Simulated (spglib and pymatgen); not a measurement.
**MgAu₂ in Cmcm**

Space group Cmcm (No. 63); a = 3.8896 Å, b = 12.7659 Å, c = 4.2041 Å, α = β = γ = 90.00°

```
atom  site  symmetry       x       y       z
----  ----  --------  ------  ------  ------
Mg      4c       m2m  0.0000  0.4061  0.2500
Au      4c       m2m  0.0000  0.7470  0.2500
Au      4c       m2m  0.0000  0.0743  0.2500
```

All Au atoms are moved by 0.15 Å along [110], the rest is kept.

What space group results, and how do the sites split?

Monoclinic, point group m (order 2, from 8), Pearson symbol mP6. (No energy is implied.) Sites in one of the equivalent settings:

Space group Pm (No. 6); a = 3.8896 Å, b = 4.2041 Å, c = 6.6726 Å, α = γ = 90.00°, β = 106.95°

```
atom  site  symmetry       x       y       z
----  ----  --------  ------  ------  ------
Mg      1a         m  0.5939  0.0000  0.1879
Mg      1b         m  0.4061  0.5000  0.8121
Au      1a         m  0.2530  0.0000  0.4836
Au      1b         m  0.7470  0.5000  0.4715
Au      1a         m  0.9257  0.0000  0.8289
Au      1b         m  0.0743  0.5000  0.1261
```

Coordinates from mp-1185857 of the Materials Project (computed, not measured). By spglib and pymatgen, symprec 0.01 Å.
